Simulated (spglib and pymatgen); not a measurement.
Space group P6₃/mmc (No. 194); a = 5.101 Å, b = 5.101 Å, c = 8.630 Å, α = 90.00°, β = 90.00°, γ = 120.00°

```json
[
 {"atom": "Sc", "site": "4f", "symmetry": "3m.", "x": "0.3333", "y": "0.6667", "z": "0.0679"},
 {"atom": "Ru", "site": "6h", "symmetry": "mm2", "x": "0.3440", "y": "0.1720", "z": "0.2500"},
 {"atom": "Ru", "site": "2a", "symmetry": "-3m.", "x": "0.0000", "y": "0.0000", "z": "0.0000"}
]
```

In the conventional cell, repeated periodically, the Ru atom at (0.3440, 0.1720, 0.2500) of the first cell is removed; no atom relaxes.

**Question.** What space group results, and how do the sites split?

**Answer.** Orthorhombic, point group mm2 (order 4, from 24), Pearson symbol oS22. Sites in one of the equivalent settings:

Space group Amm2 (No. 38); a = 8.6302 Å, b = 5.1008 Å, c = 8.8349 Å, α = 90.00°, β = 90.00°, γ = 90.00°

```csv
atom,site,symmetry,x,y,z
Sc,4c,.m.,0.3179,0.0000,0.6667
Sc,4c,.m.,0.1821,0.0000,0.3333
Ru,4d,m..,0.0000,0.2580,0.0860
Ru,4e,m..,0.5000,0.2420,0.4140
Ru,2a,mm2,0.0000,0.0000,0.8280
Ru,4c,.m.,0.2500,0.0000,0.0000
```

Structure: Materials Project mp-567750, relaxed with DFT. (spglib and pymatgen; tolerance 0.01 Å.)
